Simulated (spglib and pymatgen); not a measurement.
Simulated powder pattern, Cu Kα, λ = 1.54184 Å (kinematic, ideal powder, no thermal factors, no anomalous dispersion; the 14 strongest lines at most, above 1 %, up to 2θ = 90°):

| 2θ (°) | I/Imax (%) |
|---|---|
| 12.17 | 25 |
| 25.62 | 100 |
| 33.46 | 61 |
| 39.42 | 42 |
| 41.41 | 8.0 |
| 43.79 | 24 |
| 47.61 | 19 |
| 52.65 | 17 |
| 60.37 | 8.9 |
| 63.47 | 15 |
| 65.62 | 17 |
| 67.71 | 15 |
| 71.49 | 7.1 |
| 74.52 | 9.6 |

Which structure gives this pattern?
(A) LiSmSe2, I4₁/amd, origin choice 1 (No. 141), a = b = 5.7847 Å, c = 11.7012 Å, α = β = γ = 90.00°
(B) SmSbPd, P6₃/mmc (No. 194), a = b = 4.5971 Å, c = 7.8488 Å, α = β = 90.00°, γ = 120.00°
(C) Li3SmSb2, P-3m1 (No. 164), a = b = 4.5714 Å, c = 7.2720 Å, α = β = 90.00°, γ = 120.00°
(D) LiSmGe, P-62m (No. 189), a = b = 7.2043 Å, c = 4.3087 Å, α = β = 90.00°, γ = 120.00°

C, Li3SmSb2, P-3m1 (No. 164), a = b = 4.5714 Å, c = 7.2720 Å, α = β = 90.00°, γ = 120.00°

Other candidates: LiSmSe2, DFT-relaxed, Materials Project mp-35388; LiSmGe, DFT-relaxed, Materials Project mp-15822; SmSbPd, DFT-relaxed, Materials Project mp-1019103.

Structure: Materials Project mp-1018781, relaxed with DFT. (spglib and pymatgen; tolerance 0.01 Å.)
